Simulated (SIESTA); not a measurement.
Worked example: self-consistent single point of the (001) slab of Hf (cut from a parent of space group no. 194; 4 atoms in the cell) in SIESTA.

Method: SIESTA with GGA PBE, numerical atomic orbitals DZP, PseudoDojo PBE standard norm-conserving potentials (rewritten from UPF to PSML).

```yaml
crystal:
  lattice:
    - [3.20595, 0.00000, 0.00000]
    - [-1.60298, 2.77643, 0.00000]
    - [0.00000, 0.00000, 21.61289]
  atoms:
    - { symbol: Hf, position: [0.66667, 0.33333, 0.32388] }
    - { symbol: Hf, position: [0.33333, 0.66667, 0.44129] }
    - { symbol: Hf, position: [0.66667, 0.33333, 0.55870] }
    - { symbol: Hf, position: [0.33333, 0.66667, 0.67612] }
```

Reference input (self-consistent single point, DFT, GGA PBE, numerical atomic orbitals DZP, PseudoDojo PBE standard norm-conserving potentials (rewritten from UPF to PSML)): XC.functional = GGA; XC.authors = PBE; potentials = PseudoDojo PBE standard; PAO.BasisSize = DZP; PAO.EnergyShift = 0.01 Ry; MeshCutoff = 400 Ry; kgrid.MonkhorstPack = 6 6 1; OccupationFunction = FD; ElectronicTemperature = 1160.45 K; MaxSCFIterations = 150; SCF.Mixer.Method = Broyden; SCF.Mixer.Weight = 0.2. This run's input differs from it in these lines:

```diff
@@ -27,3 +27,3 @@
 PAO.EnergyShift              0.01 Ry
-MeshCutoff                   400 Ry
+MeshCutoff                   200 Ry
 %block kgrid.MonkhorstPack
```

Output, abridged:

```
        iscf     Eharris(eV)        E_KS(eV)     FreeEng(eV)     dDmax    Ef(eV) dHmax(eV)
   scf:    1    -6116.230697    -6128.757861    -6128.951072  1.184839 -2.618381 11.328867
   scf:    2    -5711.281455    -6007.671361    -6007.816779  0.515464 -2.184409 71.666994
   scf:    3    -6162.310990    -6132.407187    -6132.615805  0.402844 -2.757027 11.829155
   scf:    4    -6135.151239    -6134.434146    -6134.659855  0.099083 -3.290263  4.473091
   scf:    5    -6120.709501    -6130.759714    -6130.979570  0.064338 -3.360749 14.096491
   [... 11 lines left out ...]
   scf:   17    -6134.933878    -6134.933877    -6135.162302  0.000110 -3.288018  0.006381
   scf:   18    -6134.933874    -6134.933878    -6135.162301  0.000094 -3.288136  0.008128
   scf:   19    -6134.933881    -6134.933881    -6135.162303  0.000097 -3.288018  0.002446
   scf:   20    -6134.933884    -6134.933882    -6135.162303  0.000014 -3.288030  0.000779
SCF Convergence by DM+H criterion
max |DM_out - DM_in|         :     0.0000135072
max |H_out - H_in|      (eV) :     0.0007788257
SCF cycle converged after 20 iterations

Using DM_out to compute the final energy and forces

siesta: E_KS(eV) =            -6134.9339

siesta: E_KS - E_eggbox =     -6134.9339

siesta: Atomic forces (eV/Ang):
     1   -0.000074    0.000043    0.703882
     2    0.000125   -0.000073   -0.766181
     3   -0.000125    0.000072    0.767319
     4    0.000074   -0.000043   -0.704613
   Tot    0.000000   -0.000000    0.000408
   Max    0.767319
   Res    0.425024    sqrt( Sum f_i^2 / 3N )
   Max    0.767319    constrained

Stress tensor Voigt[x,y,z,yz,xz,xy] (kbar):       33.15       33.29       28.33        0.00       -0.00        0.12
(Free)E + p*V (eV/cell)    -6138.9554
   [... lines left out ...]
siesta: FreeEng =     -6135.162303
siesta: Cell volume =        192.378716 Ang**3
siesta:         -31.59004553        -22.10672210  kBar
   [... lines left out ...]

              0.017  -0.023  -0.015

mulliken: Qtot =       48.000

Mulliken Atomic Populations:
Atom #   charge [q] valence [e]  Species
     1     0.019489   11.980511  Hf
     2    -0.019504   12.019504  Hf
     3    -0.019480   12.019480  Hf
     4     0.019495   11.980505  Hf
 Total    -0.000000

siesta: Electric dipole (a.u.)  =    0.000000    0.000000    0.000190
siesta: Electric dipole (Debye) =    0.000000    0.000000    0.000483
```

The run converged in 20 iterations. Against the reference run the free energy drops by 3.0 meV/atom and the largest force moves little (0.771 to 0.767 eV/Å).

The starting cell has typed, rounded lattice constants, without a prior relaxation at this level. The slab is cut from that crystal, and its faces are unrelaxed. Its lattice was rescaled by up to half a per cent. Values carry the incompleteness of an atom-centred basis.

Cost on one core of a shared machine: roughly 40 s.
